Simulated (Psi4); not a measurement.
Psi4 input (wB97X-D/6-31G*):

```
memory 1500 MB

molecule {
-1 2
Na   -0.00000000   -0.00000000   -0.16939466
H     0.00000000    0.00000000    1.86334128
symmetry c1
no_reorient
no_com
}

set {
  basis 6-31G*
  reference uks
  scf_type pk
  dft_radial_points 99
  dft_spherical_points 590
  e_convergence 1e-8
  d_convergence 1e-7
  maxiter 150
}

e = energy('wb97x-d')
print_out(f'\nFINAL {e:.10f} DIPOLE {variable("CURRENT DIPOLE")[0]:.6f} {variable("CURRENT DIPOLE")[1]:.6f} {variable("CURRENT DIPOLE")[2]:.6f}\n')
```

Task: Predict the final energy.

Result: -162.83371 Eh.
